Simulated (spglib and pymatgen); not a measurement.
**KHoBeF₆: a form to analyse**

An unreduced description of a crystal follows.

```cif
data_Be2F12Ho2K2
_chemical_formula_sum 'Be2 F12 Ho2 K2'
_space_group_name_H-M_alt 'P 1'
_space_group_IT_number 1
_cell_length_a 5.84194
_cell_length_b 9.48782
_cell_length_c 9.18377
_cell_angle_alpha 40.205
_cell_angle_beta 129.503
_cell_angle_gamma 128.005
loop_
_space_group_symop_operation_xyz
  'x, y, z'
loop_
_atom_site_label
_atom_site_type_symbol
_atom_site_fract_x
_atom_site_fract_y
_atom_site_fract_z
_atom_site_occupancy
Be1 Be 0.09570 0.73181 0.77786 1
Be2 Be 0.66760 0.26559 0.31598 1
F1 F 0.84840 0.17691 0.83394 1
F2 F 0.91490 0.82049 0.25990 1
F3 F 0.32066 0.26596 0.18421 1
F4 F 0.34536 0.17691 0.83394 1
F5 F 0.89429 0.51008 0.79818 1
F6 F 0.44264 0.73144 0.90963 1
F7 F 0.41794 0.82049 0.25990 1
F8 F 0.86901 0.48732 0.29566 1
F9 F 0.75174 0.26596 0.18421 1
F10 F 0.01156 0.73144 0.90963 1
F11 F 0.04049 0.94148 0.51298 1
F12 F 0.72281 0.05592 0.58086 1
Ho1 Ho 0.81189 0.11059 0.11527 1
Ho2 Ho 0.95141 0.88681 0.97857 1
K1 K 0.33621 0.57010 0.68008 1
K2 K 0.42709 0.42730 0.41376 1
```

**Question.** Find the space group, the conventional cell and the occupied Wyckoff positions.

**Answer.** Monoclinic, point group 2/m, Pearson symbol mP18; the primitive cell holds 18 atoms. Sites, in one of the equivalent choices of origin:

Space group P2₁/m (No. 11); a = 6.424 Å, b = 5.842 Å, c = 7.086 Å, α = 90.00°, β = 113.01°, γ = 90.00°

| atom | site | symmetry | x | y | z |
|---|---|---|---|---|---|
| K | 2e | m | 0.5714 | 0.2500 | 0.2046 |
| Ho | 2e | m | 0.1119 | 0.7500 | 0.1802 |
| Be | 2e | m | 0.2669 | 0.2500 | 0.5360 |
| F | 2e | m | 0.4886 | 0.2500 | 0.7374 |
| F | 4f | 1 | 0.2673 | 0.0345 | 0.4045 |
| F | 4f | 1 | 0.1782 | 0.0015 | 0.9652 |
| F | 2e | m | 0.0572 | 0.2500 | 0.5912 |

Structure: Materials Project mp-558826, relaxed with DFT. Analysis: spglib and pymatgen, 0.01 Å.
